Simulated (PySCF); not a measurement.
Gas-phase reaction: GeH2F2 + 2 H2O → GeO2 + F2 + 6 H

Method: PySCF energies plus ideal-gas RRHO corrections (1 bar). † marks an energy on the PBE0/def2-TZVP geometry and frequencies; other levels use their own. 6-31G* has spherical d functions here. Open shells (unrestricted): H (multiplicity 2); the rest are closed-shell singlets. B3LYP is the form with VWN-RPA correlation. Ge: all electrons, no relativistic terms. GeH2F2, GeO2: computed as isolated molecules; such fragments, hydroxides, amides, oligomers or adducts are transient or little studied in the gas. The harmonic model lacks anharmonicity and excited electronic states, which grow with temperature; levels with a mode under 35 cm⁻¹ are left out.

ΔH° and ΔS° at 298 K: B3LYP/6-31G* 2168 kJ, 482 J/K; BLYP/def2-TZVP† 2133 kJ, 480 J/K; PBE0/def2-SVP† 2195 kJ, 480 J/K; PBE0/def2-TZVP 2208 kJ, 480 J/K; ωB97M-V/def2-TZVP† 2258 kJ, 480 J/K.

### Question
With the heat capacities included, give log10 K (1 bar) at 500, 600, 800, 1000, 2000 K from B3LYP/6-31G*, BLYP/def2-TZVP†, PBE0/def2-SVP†, PBE0/def2-TZVP, ωB97M-V/def2-TZVP†.

### Answer
| T (K) | B3LYP/6-31G* | BLYP/def2-TZVP† | PBE0/def2-SVP† | PBE0/def2-TZVP | ωB97M-V/def2-TZVP† |
|---|---|---|---|---|---|
| 500 | -200.9 | -197.3 | -203.9 | -205.2 | -210.3 |
| 600 | -162.8 | -159.9 | -165.3 | -166.5 | -170.7 |
| 800 | -115.1 | -112.9 | -117.0 | -117.8 | -121.1 |
| 1000 | -86.3 | -84.6 | -87.9 | -88.5 | -91.1 |
| 2000 | -28.2 | -27.5 | -29.1 | -29.4 | -30.7 |
